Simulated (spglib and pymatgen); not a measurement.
# CsPH₄(NO)₂ structure problem

CsPH₄(NO)₂: tetragonal, a = 5.6563 Å, b = 5.6563 Å, c = 15.7218 Å, α = 90.00°, β = 90.00°, γ = 90.00°.

**Question.** Compute d for (3 -1 1) and (021) and their interplanar angle.

**Answer.** d(3 -1 1) = 1.777 Å, d(021) = 2.783 Å, angle between normals 106.8°; both lie in the zone [-1 -1 2].

**Question.** Give the spacings of the planes (3 3 -1) and (2 3 -2) and the angle between them.

**Answer.** d(3 3 -1) = 1.328 Å, d(2 3 -2) = 1.538 Å, angle between normals 12.9°; both lie in the zone [-3 4 3].

**Question.** Give the spacings of the planes (-1 2 3) and (-1 -2 3) and the angle between them.

**Answer.** d(-1 2 3) = 2.278 Å, d(-1 -2 3) = 2.278 Å, angle between normals 107.3°; both lie in the zone [301].

Coordinates from mp-767240 of the Materials Project (computed, not measured). By spglib and pymatgen, symprec 0.01 Å.
